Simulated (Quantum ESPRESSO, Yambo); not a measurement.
Planning a run of Yambo 5.3.0 on Si3N4 (Fd-3m). The input:

```
HF_and_locXC
gw0
dyson
ppa
em1d
rim_cut
RandQpts= 1000000
RandGvec= 1 RL
EXXRLvcs= 72 Ry
VXCRLvcs= 288 Ry
Chimod= "HARTREE"
% BndsRnXp
 1 | 60 |
%
NGsBlkXp= 9 Ry
% LongDrXp
 1 | 1 | 1 |
%
% GbndRnge
 1 | 60 |
%
DysSolver= "n"
ExtendOut
PPAPntXp= 27.21138 eV
% QPkrange
 6 | 6 | 31 | 34 |
 1 | 1 | 31 | 34 |
%
```

```sh
OMP_NUM_THREADS=2 mpirun -n 4 yambo -F gw1.in -J gw1 -C gw1 > gw1.log
```

The stored states that it reads are on a 4×4×4 mesh. It takes space group Fd-3m (No. 227, cubic). The conventional cell has a = 7.787 Å, b = 7.787 Å, c = 7.787 Å, α = 90.00°, β = 90.00°, γ = 90.00°. Nearest to Si lie 6 N at 1.89 Å. Si has 4 N at 1.79 Å nearest. Nearest to N lie 4 Si at 1.79 to 1.89 Å. Farther neighbours and most contacts between anions are not listed.

Q: Estimate wall time and host memory on 4 MPI ranks of Arm Neoverse V2, shared host.

It took 78 s; on shared hardware allow 39 s to 2.6 min. Peak host memory was 3.3 GiB.

The screening grows as filled bands × empty bands × pairs of k points, times the square of the screening basis for the matrix.

[Paths, hosts, dates, memory and timing lines, banners, echoed tables and standing remarks are left out of the program output.]

[Logs are printed without paths, hosts, clocks, repeated set-up lines and the standing remarks that a program may print on its own settings, such as how far it seeks lower states.]

[Runs of the session that timed out or met a known fault of the program may be left out.]

[Hosts, paths, dates, database ids (printed as entryN), source tags and the programs' standing remarks are cut or masked in the printed files.]

[This study's Quantum ESPRESSO runs used version 7.5.]
